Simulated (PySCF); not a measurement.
AlCl2, SMILES [Cl][Al+][Cl], charge +1. Geometry: ωB97X-D3(BJ)/def2-TZVP. The spin state was assumed, not searched. The isomer is the one that the SMILES or the coordinates give; other isomers of the formula were not compared.

Computed equilibrium geometry at ωB97X-D3(BJ)/def2-TZVP (PySCF confirms it by a frequency run) as Cartesian coordinates in Å, and its point group:
point group D∞h.
```xyz
3

Al     0.0000     0.0000     0.0000
Cl     0.0000     0.0000    -1.9927
Cl     0.0000     0.0000     1.9927
```
Charge +1, spin multiplicity 1.
